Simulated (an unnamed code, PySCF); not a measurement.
Potential energy curve for SiC, triplet.

UKS-PBE = unrestricted PBE/cc-pVTZ (unnamed code); UKS-CAM-B3LYP = PySCF 2.14.0 with unrestricted CAM-B3LYP/cc-pVTZ; MRCISD+Q = FIC MRCISD+Q on CASSCF(8,8)/cc-pVTZ, frozen core run with the unnamed code.

Energies relative to the lowest point of each curve near equilibrium, in mEh; the last columns give the difference from MRCISD+Q:

```tsv
R / Å	UKS-PBE	UKS-CAM-B3LYP	MRCISD+Q	UKS-PBE − MRCISD+Q	UKS-CAM-B3LYP − MRCISD+Q
1.26	276.3	260.6	282.6	-6.3	-21.9
1.36	141.6	129.4	145.8	-4.2	-16.4
1.45	68.8	59.8	71.7	-2.8	-11.9
1.55	24.0	18.4	25.6	-1.7	-7.2
1.61	9.7	6.2	10.8	-1.1	-4.6
1.68	1.5	0.4	2.0	-0.5	-1.6
1.71	0.2	0.0	0.5	-0.3	-0.5
1.75	0.0	1.0	0.0	0.0	1.0
1.83	3.9	7.1	3.4	0.5	3.7
1.89	9.6	13.8	8.7	0.9	5.1
1.98	20.0	25.7	19.4	0.7	6.3
2.13	35.5	46.6	40.8	-5.3	5.9
2.30	56.5	69.3	—	—	—
2.58	91.8	101.4	—	—	—
2.84	120.7	123.8	—	—	—
3.06	136.0	136.5	—	—	—
3.42	153.4	148.5	—	—	—
3.77	164.8	154.4	—	—	—
4.18	173.6	157.8	—	—	—
4.55	177.6	159.2	—	—	—
5.09	180.3	160.0	—	—	—
6.05	182.3	160.3	—	—	—
6.95	182.8	160.4	—	—	—
```

UKS-PBE is furthest from MRCISD+Q at 1.26 (-6.3 mEh, below); its mean absolute difference over the points is 2.0 mEh.

UKS-CAM-B3LYP is furthest from MRCISD+Q at 1.26 (-21.9 mEh, below); its mean absolute difference over the points is 7.2 mEh.

Dashes: no converged value, or the column stops at the first point that the program doubted or that broke a chosen test of continuity, which isn't proof of a fault.

The unrestricted determinant behind UKS-PBE is spin-contaminated at 3.06 to 6.95 Å (<S²> up to 3.0, against 2.00 for a pure triplet). The unrestricted determinant behind UKS-CAM-B3LYP is spin-contaminated at 1.83 to 6.95 Å (<S²> up to 3.0, against 2.00 for a pure triplet).
